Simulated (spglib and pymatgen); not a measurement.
**Na3SiTe3: a form to analyse**

Here is the system:

```cif
data_Na12Si4Te12
_chemical_formula_sum 'Na12 Si4 Te12'
_space_group_name_H-M_alt 'P 1'
_space_group_IT_number 1
_cell_length_a 8.89278
_cell_length_b 12.89722
_cell_length_c 9.01841
_cell_angle_alpha 90.000
_cell_angle_beta 120.378
_cell_angle_gamma 90.000
loop_
_space_group_symop_operation_xyz
  'x, y, z'
loop_
_atom_site_label
_atom_site_type_symbol
_atom_site_fract_x
_atom_site_fract_y
_atom_site_fract_z
_atom_site_occupancy
Na1 Na 0.97086 0.22906 0.72359 1
Na2 Na 0.02914 0.77094 0.27641 1
Na3 Na 0.02914 0.72906 0.77641 1
Na4 Na 0.97086 0.27094 0.22359 1
Na5 Na 0.72647 0.55783 0.02650 1
Na6 Na 0.27353 0.44217 0.97350 1
Na7 Na 0.27353 0.05783 0.47350 1
Na8 Na 0.72647 0.94217 0.52650 1
Na9 Na 0.49391 0.15195 0.97924 1
Na10 Na 0.50609 0.84805 0.02076 1
Na11 Na 0.50609 0.65195 0.52076 1
Na12 Na 0.49391 0.34805 0.47924 1
Si1 Si 0.14651 0.00924 0.03250 1
Si2 Si 0.85349 0.99076 0.96750 1
Si3 Si 0.85349 0.50924 0.46750 1
Si4 Si 0.14651 0.49076 0.53250 1
Te1 Te 0.33506 0.62297 0.75949 1
Te2 Te 0.66494 0.37703 0.24051 1
Te3 Te 0.66494 0.12297 0.74051 1
Te4 Te 0.33506 0.87703 0.25949 1
Te5 Te 0.15093 0.52548 0.25839 1
Te6 Te 0.84907 0.47452 0.74161 1
Te7 Te 0.84907 0.02548 0.24161 1
Te8 Te 0.15093 0.97452 0.75839 1
Te9 Te 0.24970 0.30733 0.63596 1
Te10 Te 0.75030 0.69267 0.36404 1
Te11 Te 0.75030 0.80733 0.86404 1
Te12 Te 0.24970 0.19267 0.13596 1
```

**Question.** Find the space group, the conventional cell and the occupied Wyckoff positions.

**Answer.** Monoclinic, point group 2/m, Pearson symbol mP28; the primitive cell holds 28 atoms. Sites, in one of the equivalent choices of origin:

Space group P2₁/c (No. 14); a = 8.893 Å, b = 12.897 Å, c = 9.018 Å, α = 90.00°, β = 120.38°, γ = 90.00°

```tsv
atom	site	symmetry	x	y	z
Na	4e	1	0.0291	0.7709	0.2764
Na	4e	1	0.2735	0.0578	0.4735
Na	4e	1	0.4939	0.3480	0.4792
Si	4e	1	0.1465	0.0092	0.0325
Te	4e	1	0.6649	0.3770	0.2405
Te	4e	1	0.1509	0.5255	0.2584
Te	4e	1	0.2497	0.1927	0.1360
```

Coordinates from mp-17291 of the Materials Project (computed, not measured). (spglib and pymatgen; tolerance 0.01 Å.)
